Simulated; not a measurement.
# TaGePt in the AlB2 type: Migdal–Eliashberg transition temperature, part 3 of 3

What Tc do the phonons of TaGePt in the AlB2 type give, and how does it depend on μ*? The cell shown first is a relaxed one, from steps not shown here.

DFT PBE, scalar-relativistic, plane waves, PAW; PAW set soft_1.

So far, log mean phonon energy ħω_log (meV): step 2 (electron–phonon run: q 3×3×2, k 6×6×8, scattering 8×8×12) 9.49; step 3 (scattering mesh 18×18×16) 9.54.

The structure was built from a prototype and need not be the compound's stable phase.

## 4. Coupling and resistivity: q 3×3×3, k 9×9×9, scattering 12×12×16

The next rung changes the q mesh, which sets the reach of the force constants and couplings; the k mesh of the density and its response; the scattering mesh, which samples the Fermi surface.

Input file input.yaml:

```yaml
crystal:
  lattice:
    - [4.3745863277, 3.2018e-06, 0.0]
    - [-2.1872959367, 3.78850129, 0.0]
    - [0.0, 0.0, 2.9283190932]
  atoms:
    - { symbol: Ta, position: [0.0, 0.0, 0.0] }
    - { symbol: Ge, position: [0.3333333333, 0.6666666667, 0.5] }
    - { symbol: Pt, position: [0.6666666667, 0.3333333333, 0.5] }
kpoints:
  mp_grid: { grid: [9, 9, 9] }
hamiltonian:
  xc: pbe
  pseudopotentials: { kind: paw, paw: { folder: soft_1 } }
scf:
  occupations: { method: methfessel_paxton, width: 0.2 }
output:
  eigenvalues: true
phonons:
  method: dfpt
  qmesh: [3, 3, 3]
  temperatures: { t_max: 1000, t_step: 50 }
  qpath:
    path:
      - [[0.0, 0.0, 0.0], [0.5, 0.0, 0.0], [0.33333333, 0.33333333, 0.0], [0.0, 0.0, 0.0], [0.0, 0.0, 0.5], [0.5, 0.0, 0.5], [0.33333333, 0.33333333, 0.5], [0.0, 0.0, 0.5]]
      - [[0.5, 0.0, 0.5], [0.5, 0.0, 0.0]]
      - [[0.33333333, 0.33333333, 0.5], [0.33333333, 0.33333333, 0.0]]
    npoints: 10
  electrical_resistivity:
    mesh: [12, 12, 16]
    temperatures: [20.0, 50.0, 77.0, 100.0, 150.0, 200.0, 300.0, 400.0, 600.0, 800.0]
  superconductivity: { mesh: [12, 12, 16] }
```

Command:

```
$ dft run input.yaml --threads 4 --pin off --max-ram 12288MiB --backend cpu --events-out ev --progress --plain --runs-dir out
```

Numbers of over 12 decimals in the logs are rounded to 6 here.

The program printed:

```text
[...]
Crystal: 3 atoms, lattice volume = 48.531 Å³
Basis set: ecut = 420 eV, 963 PW (Γ), exchange–correlation on 60×60×40 points (8 copies of the dense FFT grid, shifted against one another)
Bands: 27, of which v1, the nominal top of the filled ones, is band 23 counted from 1 (22 counted from 0)
Symmetry: 12 space group operations
k-points: 60 of 729 (time reversal used)
[...]
SCF iter   1: F=—  HF=-26759.870185 eV  |F-HF|=—  |Δ(HF+E_count)|=         —  Δρ=2.23e-1  dr2=5.00e1  ethr=3.10e-3  ⟨swp⟩=4.0  Hψ=5577  notcnv=0
[...]
SCF iter  12: F=-26754.071140 eV  HF=-26754.071140 eV  |F-HF|=0.00e0  |Δ(HF+E_count)|=  3.64e-12  S|Δr|=    0.00e0  Δρ=2.23e-8  dr2=1.75e-13  ethr=1.00e-12  ⟨swp⟩=5.0  Hψ=6154  notcnv=0
the search or the solves at the SCF's close seem to have found levels that the self-consistency loop had missed (the run counts 1). By its estimate they hold under 1e-12 electrons; where the run keeps them, the occupations were computed again with them
SCF 1 converged in 12 iterations: F = -26754.071140 eV  dr2 = 1.75e-13
[...]
SCF iter   1: F=—  HF=-26759.870185 eV  |F-HF|=—  |Δ(HF+E_count)|=         —  Δρ=2.23e-1  dr2=5.00e1  ethr=3.10e-3  ⟨swp⟩=4.0  Hψ=5577  notcnv=0
[...]
SCF iter  12: F=-26754.071140 eV  HF=-26754.071140 eV  |F-HF|=3.64e-12  |Δ(HF+E_count)|=    0.00e0  S|Δr|=    0.00e0  Δρ=2.16e-8  dr2=1.56e-13  ethr=1.00e-12  ⟨swp⟩=2.0  Hψ=3210  notcnv=0
SCF 2 converged in 12 iterations: F = -26754.071140 eV  dr2 = 1.56e-13
[...]
SCF converged after 12 iterations
[...]
Free energy (F): -26754.071140 eV
[...]
Internal energy: -26754.071987 eV  (E = F + TS)
E sigma→0 (E₀):  -26754.071351 eV
Entropy (-TS):   0.000847 eV (0.282 meV/atom)
Fermi energy:    19.519200 eV
[...]
--- Band table (eV; the first three rows and the last of 60) ---
  k-point 0: bands = [... 19 lower, 16.4453, 16.9471, 16.9471, 20.0394, 21.9088, 21.9088, 23.4477, 23.4477]
  k-point 1: bands = [... 19 lower, 16.7599, 17.4576, 17.4576, 20.1574, 21.2519, 21.2519, 22.2779, 24.3376]
  k-point 2: bands = [... 19 lower, 17.8755, 18.1470, 18.1470, 19.7993, 20.5153, 20.5153, 20.9952, 24.8335]
  k-point 59: bands = [... 19 lower, 16.5629, 17.1198, 17.7301, 19.0290, 21.4165, 21.5302, 21.5439, 22.6568]
[...]
ASR residual: 2.034e-5 → 0.000e0 eV/Å²; symmetrization residual: 5.098e-7 eV/Å²
  ASR residual per site (eV/Å²): 1.50e-5 1.62e-6 2.03e-5
  Γ frequencies (cm⁻¹): 0.00 0.00 0.00 71.27 100.63 139.19 139.19 231.99 231.99
--- Phonons (arbitrary-q DFPT): 6 irreducible q on the 3×3×3 mesh ---
[...]
interpolated dispersion: 93 rows × 9 modes
[...]
--- Electrical resistivity: potentials and phonons of a 3×3×3 supercell ---
[...]
at the Fermi level of each mesh (of a tensor a third of its trace):
[...]
12×12×16                     0.9698              4.2484    1.1316    1.0765           8.180
          6×6×8                     1.0623              4.5731    1.2773    1.1502           8.008
          3×3×4                     0.7089              3.4528    0.9687    0.8492           7.618
  resistivity on the deck's mesh, µΩ·cm:
[...]
20.00     7.0502e-1              no     6.4111e-1     6.4111e-1     8.3285e-1        1.1137e0         7.4431e-1
     50.00      7.2616e0              no      6.6195e0      6.6195e0      8.5458e0        8.2512e0          7.2476e0
     77.00      1.4358e1              no      1.3231e1      1.3231e1      1.6610e1        1.5446e1          1.4280e1
    100.00      2.0263e1              no      1.8765e1      1.8765e1      2.3259e1        2.1469e1          2.0151e1
    150.00      3.2620e1              no      3.0379e1      3.0379e1      3.7103e1        3.4200e1          3.2449e1
    200.00      4.4577e1              no      4.1676e1      4.1676e1      5.0380e1        4.6610e1          4.4353e1
    300.00      6.7907e1              no      6.3963e1      6.3963e1      7.5796e1        7.0935e1          6.7579e1
    400.00      9.0898e1              no      8.6242e1      8.6242e1      1.0021e2        9.4979e1          9.0461e1
    600.00      1.3675e2              no      1.3147e2      1.3147e2      1.4732e2        1.4304e2          1.3607e2
    800.00      1.8267e2              no      1.7760e2      1.7760e2      1.9281e2        1.9143e2          1.8175e2
[...]
vibrations of 27 cells: unjudged by the run; compare a larger repeat
[...]
--- Superconductivity: potentials and phonons of a 3×3×3 supercell ---
           mesh         λ    ħω_log (meV)  μ* declared at (meV)
       12×12×16    1.1316           8.180               10.321
          6×6×8    1.2773           8.008               10.132
          3×3×4    0.9687           7.618                9.877
  λ by the species' shares of the modes' patterns: Ta 0.2605, Ge 0.1898, Pt 0.6813
[...]
0.08      8.532         9.321         8.952         8.950         9.103         9.103          9.104
      0.10      7.885         8.545         8.112         8.111         8.281         8.281          8.282
      0.12      7.245         7.797         7.310         7.309         7.496         7.497          7.498
      0.13      6.929         7.433         6.922         6.922         7.119         7.120          7.121
      0.14      6.615         7.076         6.545         6.545         6.751         6.752          6.753
      0.16      5.996         6.380         5.819         5.819         6.046         6.047          6.047
      0.20      4.802         5.067         4.491         4.491         4.760         4.762          4.761
[...]
vibrations of 27 cells: unjudged by the run; compare a larger repeat
[...]
```

Run time: 22 min. Hardware: 4 threads of Arm Neoverse V1, shared host; peak memory 5.5 GiB.

Numbers from this step:

```yaml
zero_point_energy: 0.07034 eV/cell
highest_frequency_solved_or_plainly_interpolated: 240.9 cm⁻¹
debye_temperature_second_moment: 261 K
resistivity_at_300_k: 67.91 μΩ cm, mean of the axes
coupling_constant_lambda: 1.132
density_of_states_at_the_fermi_level: 0.9698 states/eV a spin and cell
log_mean_phonon_energy_omega_log: 8.18 meV
transport_coupling_constant_lambda_tr: 1.025, 1.025, 1.179 (xx, yy, zz)
drude_plasma_energy: 4.299, 4.299, 4.145 eV (xx, yy, zz)
resistivity_times_mean_free_path: 12.44, 12.44, 11.19 × 10⁻¹⁶ Ω m² (xx, yy, zz)
second_moment_phonon_energy_omega: 10.32 meV
```

Transition temperatures:

```
  μ*  McMillan Tc (K)  Allen–Dynes Tc (K)  isotropic Fermi-surface Tc (K)  isotropic full bandwidth Tc (K)  anisotropic Fermi-surface Tc (K)  anisotropic full bandwidth Tc (K)  anisotropic narrow window Tc (K)
0.08             8.53                9.32                            8.95                             8.95                               9.1                                9.1                               9.1
 0.1             7.88                8.54                            8.11                             8.11                              8.28                               8.28                              8.28
0.12             7.25                 7.8                            7.31                             7.31                               7.5                                7.5                               7.5
0.13             6.93                7.43                            6.92                             6.92                              7.12                               7.12                              7.12
0.14             6.61                7.08                            6.54                             6.54                              6.75                               6.75                              6.75
0.16                6                6.38                            5.82                             5.82                              6.05                               6.05                              6.05
 0.2              4.8                5.07                            4.49                             4.49                              4.76                               4.76                              4.76
```

The Eliashberg function α²F has structure finer than the step of the table below, so its rows give means over 1 meV, whole bins alone (the curve runs from 0.117 to 29.7 meV). Peaks (meV: height): α²F 5.7: 0.931, 8.5: 0.575, 12.2: 0.540, 14.1: 0.395, 27.4: 0.259; α²F tr 5.7: 0.833, 8.5: 0.634, 12.2: 0.639, 14.1: 0.423, 27.4: 0.278, 29.3: 0.202.

Eliashberg function α²F against phonon energy; means over each step:

```
phonon energy (meV)      α²F   α²F tr
                  1  0.00124   3.4e-4
                  2  0.00659  0.00317
                  3   0.0162   0.0131
                  4   0.0408   0.0399
                  5    0.273    0.242
                  6    0.776    0.624
                  7    0.617    0.514
                  8    0.398    0.414
                  9    0.367    0.396
                 10    0.243    0.266
                 11    0.247    0.277
                 12    0.436    0.521
                 13    0.247    0.290
                 14    0.308    0.334
                 15    0.204    0.205
                 16    0.147    0.132
                 17    0.121   0.0968
                 18    0.107    0.107
                 19    0.105    0.114
                 20   0.0429   0.0597
                 21        0        0
                 22        0        0
                 23        0        0
                 24        0        0
                 25        0        0
                 26   0.0198   0.0135
                 27    0.177    0.160
                 28    0.131    0.130
                 29    0.126    0.153
```

The Eliashberg function α²F has structure finer than the step of the table below, so its rows give means over 1 meV, whole bins alone (the curve runs from 0.117 to 29.7 meV). Peaks (meV: height): α²F 5.7: 0.931, 8.5: 0.575, 12.2: 0.540, 14.1: 0.395; Ta 7.1: 0.0924, 8.5: 0.0913, 12.2: 0.247, 14.1: 0.289; Ge 9.7: 0.131, 12.2: 0.138, 27.4: 0.226, 29.0: 0.108; Pt 5.7: 0.772, 8.5: 0.424, 11.8: 0.176.

Eliashberg function α²F against phonon energy; means over each step:

```
phonon energy (meV)      α²F       Ta       Ge       Pt
                  1  0.00124   4.9e-4   2.3e-4   5.6e-4
                  2  0.00659  0.00250  0.00106  0.00304
                  3   0.0162  0.00573  0.00256  0.00787
                  4   0.0408   0.0130  0.00609   0.0217
                  5    0.273   0.0316   0.0383    0.203
                  6    0.776   0.0751   0.0743    0.626
                  7    0.617   0.0806   0.0620    0.474
                  8    0.398   0.0636   0.0425    0.292
                  9    0.367   0.0516   0.0674    0.248
                 10    0.243   0.0424   0.0843    0.116
                 11    0.247   0.0845   0.0672   0.0950
                 12    0.436    0.187   0.0982    0.151
                 13    0.247    0.129   0.0435   0.0748
                 14    0.308    0.210   0.0314   0.0666
                 15    0.204    0.133   0.0203   0.0509
                 16    0.147   0.0877   0.0184   0.0408
                 17    0.121   0.0692   0.0214   0.0301
                 18    0.107   0.0610   0.0283   0.0175
                 19    0.105   0.0648   0.0315  0.00916
                 20   0.0429   0.0255   0.0156  0.00175
                 21        0        0        0        0
                 22        0        0        0        0
                 23        0        0        0        0
                 24        0        0        0        0
                 25        0        0        0        0
                 26   0.0198   5.3e-4   0.0190   2.9e-4
                 27    0.177  0.00956    0.158  0.00928
                 28    0.131  0.00462    0.110   0.0169
                 29    0.126  0.00351   0.0958   0.0263
```

Anisotropic full-bandwidth solution, weighted at the Fermi level. Gaps:

```
 mu*  T (K)  mean gap (meV)  5 % (meV)  95 % (meV)  mean Z
 0.1   2.07            1.41       1.14        1.56    2.07
 0.1   4.14            1.35       1.09         1.5    2.07
 0.1   6.21            1.11      0.893        1.24    2.09
 0.1   7.45            0.76       0.61       0.846    2.11
0.13   1.78            1.18      0.931        1.33    2.09
0.13   3.56            1.13       0.89        1.28    2.09
0.13   5.34           0.927      0.724        1.05     2.1
0.13   6.41           0.633      0.493       0.716    2.12
0.16   1.51           0.975      0.747        1.12     2.1
0.16   3.02           0.934      0.712        1.07     2.1
0.16   4.54           0.762      0.576       0.876    2.11
0.16   5.44            0.52       0.39       0.599    2.12
```

Table of dTc/da2F by phonon energy:

```
phonon energy (meV)  dTc/da2F (K/meV)
                  1                 -
                  2              2.26
                  3              2.74
                  4              2.91
                  5              2.91
                  6              2.83
                  7              2.71
                  8              2.59
                  9              2.46
                 10              2.33
                 11              2.21
                 12              2.09
                 13              1.99
                 14              1.89
                 15              1.79
                 16              1.71
                 17              1.63
                 18              1.56
                 19              1.49
                 20              1.43
                 21              1.36
                 22              1.31
                 23              1.26
                 24              1.21
                 25              1.16
                 26              1.12
                 27              1.08
                 28              1.03
                 29             1.000
```

Table of share of the Fermi-level states by lambda of a state:

```
lambda of a state  share of the Fermi-level states
            0.509                                0
            0.599                           0.0036
            0.689                           0.0069
            0.779                           0.0404
            0.869                           0.0714
            0.959                            0.215
            1.050                            0.093
            1.140                            0.068
            1.230                            0.264
            1.320                            0.183
            1.410                           0.0519
            1.500                           2.0e-4
            1.590                                0
            1.680                                0
            1.770                                0
            1.860                                0
            1.950                                0
            2.040                                0
            2.130                                0
            2.220                           4.0e-4
            2.310                                0
            2.400                                0
            2.490                                0
            2.580                           0.0018
```

## 5. Summary of results

* meshes: q 3×3×3, k 9×9×9, scattering 12×12×16
* coupling constant λ: 1.13
* log mean phonon energy ħω_log: 8.18 meV
* Allen–Dynes Tc at μ* = 0.1: 8.54 K
* Allen–Dynes Tc at μ* = 0.13: 7.43 K
* anisotropic Eliashberg Tc at μ* = 0.1: 8.28 K
* anisotropic Eliashberg Tc at μ* = 0.13: 7.12 K

What this shows: In the last run (PBE, q 3×3×3, k 9×9×9, scattering 12×12×16), with λ = 1.1 and ħω_log = 8.18 meV, Tc at μ* = 0.13 is 6.9 K by McMillan's formula, 7.4 K by Allen and Dynes's and 7.1 K by the anisotropic Eliashberg equations. Raising μ* from 0.10 to 0.16 lowers the Allen–Dynes value from 8.5 to 6.4 K. The mean gap at a quarter of Tc gives 2Δ/k_B Tc = 3.85, against 3.53 in weak-coupling theory. The gap spreads from 0.93 to 1.3 meV over nine tenths of the Fermi surface. By the run's own test λ is not converged in the fine mesh: it moves by 13 % between the two finest. The run's transport test calls it not converged in the mesh; ρ(300 K) moves by 41 % in the component that moves most. In 1 of the runs shown, the last among them, the self-energy step met imaginary modes and the program fell back to plain Fourier phonons, a sign of a lattice near an instability that the q mesh may not hold. Over the runs, λ takes the values 0.982, 0.942 and 1.13, in the order shown. No spin–orbit coupling, which matters for Pt and Ta. The structure is a hand-built model. The compound is a prototype filled by a generator; whether it can be made, and whether it orders so, was not tested. μ* is a typed number, phonons are harmonic, and spin fluctuations are left out; at μ* = 0.13 McMillan's formula turns 1 % in λ into about 1.5 % in Tc.

[Logs are printed without paths, hosts, clocks, repeated set-up lines and the standing remarks that a program may print on its own settings, such as how far it seeks lower states.]

[Hosts, paths, dates, database ids (printed as entryN), source tags and the programs' standing remarks are cut or masked in the printed files.]
